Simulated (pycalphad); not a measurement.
An equivalent pycalphad script:

```python
from pycalphad import Database, equilibrium, calculate, variables as v
import numpy as np
db = Database('COST507.tdb')
comps = ['AL', 'SN', 'VA']
phases = ['BCT_A5', 'FCC_A1', 'LIQUID']
eq = equilibrium(db, comps, phases, {v.X('SN'): 0.0067, v.T: np.arange(1100, 349, -25), v.P: 101325, v.N: 1}, output=['HM', 'SM'])
```

Source of the numbers: pycalphad with the COST 507 light-alloy database (1999); pressure 1 atm. These are 1990s assessments: newer ones move some temperatures and phases. Phase fractions are per mole of atoms.

Results at three of the temperatures:

```
T = 600.00 K, P = 101325 Pa, N = 1 mol of atoms
G = -20096 J/mol, H = 8020 J/mol, S = 46.86 J/(mol K)  (SER reference)
chemical potentials (J/mol): Al -19991, Sn -35647
phase             fraction      x(Al)      x(Sn)
FCC_A1              0.9931     0.9998   0.000209
LIQUID              0.0069     0.0590     0.9410
```

```
T = 475.00 K, P = 101325 Pa, N = 1 mol of atoms
G = -14631 J/mol, H = 4529 J/mol, S = 40.34 J/(mol K)  (SER reference)
chemical potentials (J/mol): Al -14557, Sn -25578
phase             fraction      x(Al)      x(Sn)
FCC_A1              0.9933     1.0000   1.95e-05
BCT_A5              0.0067     0.0071     0.9929
```

```
T = 350.00 K, P = 101325 Pa, N = 1 mol of atoms
G = -10064 J/mol, H = 1283 J/mol, S = 32.42 J/(mol K)  (SER reference)
chemical potentials (J/mol): Al -10010, Sn -18031
phase             fraction      x(Al)      x(Sn)
FCC_A1              0.9933     1.0000   1.98e-07
BCT_A5              0.0067   0.000769     0.9992
```

Changes of the phase set, refined by bisection:

```csv
T (°C),phases above,phases below
656.1,liquid,fcc + liquid
229.0,fcc + liquid,bct (Sn) + fcc
```

FCC_A1 is fcc; BCT_A5 is bct (Sn).
